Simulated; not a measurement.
DFT, PBE, plane waves, the program's default PAW files: BaTiO3, atoms displaced (from the phase in space group 160, mp-5020) (O3TiBa), 5 atoms, spin-polarised from a ferromagnetic start (1 μB on Ti), ending non-magnetic. Basis and mesh were picked for this test and aren't claimed converged.

* **cell**: 4.03, 4.03, 4.03 Å; 89.8, 89.8, 89.8°
* **distance to the nearest atom**: 1.85 to 2.74 Å
* **task**: single point
* **k mesh**: 6×6×6
* **hamiltonian.xc**: pbe
* **kind of files**: paw
* **scf.occupations.method**: fermi_dirac
* **scf.occupations.width**: 0.05 eV
* **output.forces**: true
* **magnetization.spin_polarized**: true
* **binding of workers (--pin)**: off
* **k-point pools (--kpoint-pools)**: 1
* **memory maximum (--max-ram)**: 8GiB
* **accuracy**: medium (default)
* **basis.precision**: auto (default)
* **basis.xc_grid**: 2 (default)
* **scf.eigensolver.kind**: auto (default)
* **scf.convergence.dr2_threshold**: 1e-07 (default)
* **scf.lower_state_search**: light (default)
* **k-points after symmetry (for each spin)**: 112
* **bands at the start**: 26
* **electrons**: 40
* **plane waves at Γ**: 1309
* **cutoff (eV)**: 420
* **FFT grid**: 27×27×27
* **symmetry operations**: 1

Settings of this run: scf.mixing.algorithm = anderson, scf.mixing.preconditioner = auto, scf.mixing.ndim = 1, scf.algorithm = auto; 4 threads.

```
iteration  dr2 (eV)     Hψ
---------  --------  -----
1            1.87e0  31569
2           9.28e-1   8548
3           4.72e-1   6964
4           2.52e-1   6816
5           1.40e-1   6260
6           8.08e-2   6136
7           4.77e-2   6740
8           2.86e-2   6438
9           1.74e-2   5862
10          1.07e-2   5887
11          6.62e-3   5864
12          4.12e-3   5870
13          2.57e-3   5865
14          1.61e-3   5851
…                 …      …
23          2.66e-5   5826
24          1.71e-5   5844
25          1.09e-5   5836
26          7.03e-6   5846
27          4.52e-6   5859
28          2.92e-6   5872
29          1.88e-6   5851
30          1.22e-6   5844
…                 …      …
37          6.05e-8  14100
38          3.97e-8  13502
39          2.61e-8  12860
40          1.72e-8  12580
41          1.13e-8  12552
42          7.50e-9  12547
43          4.96e-9  12548
44          3.29e-9  12549
```

It converged after 44 SCF iterations (all cycles of the run, searches included).

Problem. The cycle is slow. Which setting should be changed?

Solution. Several could match; the one computed here: scf.mixing.ndim = not set (14 SCF iterations (all cycles of the run, searches included)) or scf.mixing.ndim = 16 (15 SCF iterations (all cycles of the run, searches included)) or scf.mixing.ndim = 4 (17 SCF iterations (all cycles of the run, searches included)), all else kept. The first change moves the result by: energy under 0.001 meV/atom, forces (largest component) 0.078 meV/Å, magnetization equal as printed, absolute magnetization under 0.001 μB/atom. Counts are of single runs.

Keys are those of the program.
